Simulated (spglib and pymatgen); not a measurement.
Space group P-1 (No. 2); a = 10.2142 Å, b = 11.2682 Å, c = 11.4830 Å, α = 89.54°, β = 89.33°, γ = 78.12°

| atom | site | symmetry | x | y | z |
|---|---|---|---|---|---|
| Cs | 2i | 1 | 0.1154 | 0.1089 | 0.7385 |
| Cs | 2i | 1 | 0.5545 | 0.2357 | 0.6100 |
| Cs | 2i | 1 | 0.6995 | 0.3750 | 0.1040 |
| Hf | 2i | 1 | 0.1076 | 0.3773 | 0.3643 |
| Hf | 2i | 1 | 0.3078 | 0.1594 | 0.1429 |
| Cu | 2i | 1 | 0.0788 | 0.6219 | 0.4440 |
| Te | 2i | 1 | 0.1565 | 0.4405 | 0.6011 |
| Te | 2i | 1 | 0.0717 | 0.7928 | 0.5936 |
| Te | 2i | 1 | 0.1929 | 0.5888 | 0.2418 |
| Te | 2i | 1 | 0.2145 | 0.1175 | 0.3908 |
| Te | 2i | 1 | 0.0800 | 0.3631 | 0.1098 |
| Te | 2i | 1 | 0.3903 | 0.3575 | 0.2902 |
| Te | 2i | 1 | 0.0444 | 0.1223 | 0.0681 |
| Te | 2i | 1 | 0.5238 | 0.0909 | 0.3035 |
| Te | 2i | 1 | 0.3317 | 0.9128 | 0.0705 |
| Te | 2i | 1 | 0.5912 | 0.7550 | 0.0693 |

Primitive lattice vectors (Å):
```
10.2142   0.0000   0.0000
 2.3197  11.0269   0.0000
 0.1334   0.0661  11.4821
```

Problem. Compute the reciprocal basis b1, b2, b3 (a_i·b_j = 2π δ_ij).

Solution. rows in 1/Å:
```
 0.6151  -0.1294  -0.0064
 0.0000   0.5698  -0.0033
 0.0000   0.0000   0.5472
```

Zone volume 0.1918 Å⁻³.

Problem. How many irreducible k-points remain of a Γ-centred 4×4×4 mesh, with time reversal?

Solution. 36 of 64.

The structure is the DFT-relaxed one (GGA, GGA+U or r2SCAN) of Materials Project entry mp-1203208. Analysis: spglib and pymatgen, 0.01 Å.
